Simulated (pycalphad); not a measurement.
Phase fractions of W-0.8648Al (wt.%)

Source of the numbers: pycalphad with the COST 507 light-alloy database (1999); pressure 1 atm. No gas phase is included, though pure Al would boil below 2777 °C. The data set is of 1999 and partly superseded. Phase fractions are per mole of atoms. Diffusion is slow at the low end, where real alloys seldom reach equilibrium.

```tsv
T (°C)	BCC_A2	LIQUID	AL4W
2777	0.979	0.021	-
2677	0.985	0.015	-
2577	___	___	-
2477	0.995	0.005	-
2377	1.000	___	-
577	1.000	-	-
477	0.991	-	0.009
377	0.977	-	0.023
277	0.964	-	0.036
```

Task: Some entries are withheld; supply them.

Result: 
- 2577, BCC_A2: 0.990
- 2577, LIQUID: 0.010
- 2377, LIQUID: trace

Database names, with the compositions (at.%) that they take in these runs: AL4W: Al 80 W 20. BCC_A2 is bcc.
